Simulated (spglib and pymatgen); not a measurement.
## NiH2SeO5: a form to analyse

```yaml
crystal:
  lattice:
    - [3.43957, -4.01900, 0.00000]
    - [3.43957, 4.01900, 0.00000]
    - [-3.42725, 0.00000, 6.66428]
  atoms:
    - { symbol: Ni, position: [0.50000, 0.50000, 0.00000] }
    - { symbol: Ni, position: [0.50000, 0.50000, 0.50000] }
    - { symbol: H, position: [0.56579, 0.17207, 0.19984] }
    - { symbol: H, position: [0.43421, 0.82793, 0.80016] }
    - { symbol: H, position: [0.82793, 0.43421, 0.30016] }
    - { symbol: H, position: [0.17207, 0.56579, 0.69984] }
    - { symbol: Se, position: [0.83401, 0.16599, 0.75000] }
    - { symbol: Se, position: [0.16599, 0.83401, 0.25000] }
    - { symbol: O, position: [0.37662, 0.62338, 0.75000] }
    - { symbol: O, position: [0.62338, 0.37662, 0.25000] }
    - { symbol: O, position: [0.76176, 0.86522, 0.57143] }
    - { symbol: O, position: [0.23824, 0.13478, 0.42857] }
    - { symbol: O, position: [0.13478, 0.23824, 0.92857] }
    - { symbol: O, position: [0.86522, 0.76176, 0.07143] }
    - { symbol: O, position: [0.58973, 0.15931, 0.84816] }
    - { symbol: O, position: [0.41027, 0.84069, 0.15184] }
    - { symbol: O, position: [0.84069, 0.41027, 0.65184] }
    - { symbol: O, position: [0.15931, 0.58973, 0.34816] }
```

Problem. Compute the reciprocal basis b1, b2, b3 (a_i·b_j = 2π δ_ij).

Solution. rows in 1/Å:
```
 0.9134  -0.7817   0.4697
 0.9134   0.7817   0.4697
 0.0000   0.0000   0.9428
```

Zone volume 1.346 Å⁻³.

Problem. Reduce the Γ-centred 8×8×6 Monkhorst–Pack mesh by symmetry and time reversal: how many points are left?

Solution. 114 of 384.

Coordinates from mp-23968 of the Materials Project (computed, not measured). Analysis: spglib and pymatgen, 0.01 Å.
